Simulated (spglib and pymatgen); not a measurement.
Simulated powder pattern, Co Kα, λ = 1.79026 Å (kinematic, ideal powder, no thermal factors, no anomalous dispersion; the 14 strongest lines at most, above 1 %, up to 2θ = 90°):

```csv
2θ (°),I/Imax (%)
30.88,18
33.18,16
43.43,58
43.48,24
45.95,100
52.06,66
52.93,28
54.97,28
56.31,49
59.23,23
60.56,17
63.14,17
86.21,16
87.99,18
```

Problem. Pick the candidate that matches the pattern.
A. CeTiGe, I4/mmm (No. 139), a = b = 4.0767 Å, c = 15.8240 Å, α = β = γ = 90.00°
B. Ti2AlGe3, Amm2 (No. 38), a = 3.6744 Å, b = 3.6740 Å, c = 14.0585 Å, α = β = γ = 90.00°
C. TiCuGe, Pnma (No. 62), a = 6.2708 Å, b = 3.7939 Å, c = 7.2571 Å, α = β = γ = 90.00°
D. TmTiGe, P4/nmm, origin choice 1 (No. 129), a = b = 4.0029 Å, c = 7.5942 Å, α = β = γ = 90.00°

Solution. C, TiCuGe, Pnma (No. 62), a = 6.2708 Å, b = 3.7939 Å, c = 7.2571 Å, α = β = γ = 90.00°

Other candidates: CeTiGe, DFT-relaxed, Materials Project mp-1077736; Ti2AlGe3, DFT-relaxed, Materials Project mp-1217076; TmTiGe, DFT-relaxed, Materials Project mp-15293.

Coordinates from mp-1102042 of the Materials Project (computed, not measured). Worked out with spglib and pymatgen to 0.01 Å.
